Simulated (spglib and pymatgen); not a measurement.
Space group Pnma (No. 62); a = 10.2186 Å, b = 3.1273 Å, c = 4.7257 Å, α = 90.00°, β = 90.00°, γ = 90.00°

```
atom  site  symmetry       x       y       z
----  ----  --------  ------  ------  ------
Mg      4c       .m.  0.3682  0.2500  0.0114
H       4c       .m.  0.0709  0.2500  0.0885
O       4c       .m.  0.0496  0.2500  0.2886
F       4c       .m.  0.2071  0.2500  0.7517
```

In the conventional cell, repeated periodically, the F atom at (0.2071, 0.2500, 0.7517) of the first cell is removed; no atom relaxes.

Problem. What space group results, and how do the sites split?

Solution. Monoclinic, point group m (order 2, from 8), Pearson symbol mP15. (No energy is implied.) Sites in one of the equivalent settings:

Space group Pm (No. 6); a = 4.7257 Å, b = 3.1273 Å, c = 10.2186 Å, α = 90.00°, β = 90.00°, γ = 90.00°

| atom | site | symmetry | x | y | z |
|---|---|---|---|---|---|
| Mg | 1a | m | 0.9886 | 0.0000 | 0.6318 |
| Mg | 1b | m | 0.0114 | 0.5000 | 0.3682 |
| Mg | 1b | m | 0.4886 | 0.5000 | 0.8682 |
| Mg | 1a | m | 0.5114 | 0.0000 | 0.1318 |
| H | 1a | m | 0.5885 | 0.0000 | 0.4291 |
| H | 1b | m | 0.4115 | 0.5000 | 0.5709 |
| H | 1b | m | 0.0885 | 0.5000 | 0.0709 |
| H | 1a | m | 0.9115 | 0.0000 | 0.9291 |
| O | 1a | m | 0.7114 | 0.0000 | 0.9504 |
| O | 1b | m | 0.2886 | 0.5000 | 0.0496 |
| O | 1b | m | 0.2114 | 0.5000 | 0.5496 |
| O | 1a | m | 0.7886 | 0.0000 | 0.4504 |
| F | 1b | m | 0.7483 | 0.5000 | 0.7071 |
| F | 1a | m | 0.2517 | 0.0000 | 0.2929 |
| F | 1a | m | 0.2483 | 0.0000 | 0.7929 |

Structure: Materials Project mp-1189172, relaxed with DFT. Worked out with spglib and pymatgen to 0.01 Å.
